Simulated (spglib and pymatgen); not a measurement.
A powder of Li3SmSb2 is trigonal.

Simulated powder pattern, Cu Kα, λ = 1.54184 Å (kinematic, ideal powder, no thermal factors, no anomalous dispersion; the 18 strongest lines at most, above 1 %, up to 2θ = 90°):

| 2θ (°) | I/Imax (%) |
|---|---|
| 12.17 | 25 |
| 25.62 | 100 |
| 33.46 | 61 |
| 39.42 | 42 |
| 41.41 | 8.0 |
| 43.79 | 24 |
| 47.61 | 19 |
| 50.18 | 6.3 |
| 52.65 | 17 |
| 55.24 | 5.2 |
| 60.37 | 8.9 |
| 63.47 | 15 |
| 65.62 | 17 |
| 67.71 | 15 |
| 68.76 | 6.8 |
| 71.49 | 7.1 |
| 74.52 | 9.6 |
| 84.84 | 4.5 |

Question: Assign Miller indices and find the cell.

Answer: Centring P, a = b = 4.571 Å, c = 7.272 Å, α = β = 90.00°, γ = 120.00°. Lines: 12.17° (0001), 25.62° (0 1 -1 1)+(1 0 -1 1), 33.46° (0 1 -1 2)+(1 0 -1 2), 39.42° (1 1 -2 0), 41.41° (1 1 -2 1), 43.79° (1 0 -1 3)+(0 1 -1 3), 47.61° (2 0 -2 1)+(0 2 -2 1), 50.18° (0004), 52.65° (2 0 -2 2)+(0 2 -2 2), 55.24° (1 1 -2 3), 60.37° (0 2 -2 3)+(2 0 -2 3), 63.47° (1 2 -3 1)+(2 1 -3 1), 65.62° (1 1 -2 4), 67.71° (1 2 -3 2)+(2 1 -3 2), 68.76° (0 1 -1 5)+(1 0 -1 5), 71.49° (3 0 -3 0), 74.52° (2 1 -3 3)+(1 2 -3 3), 84.84° (2 2 -4 0). The structure behind the pattern has space group P-3m1 (No. 164); the lines alone need not fix it.

Structure: Materials Project mp-1018781, relaxed with DFT. Analysis: spglib and pymatgen, 0.01 Å.
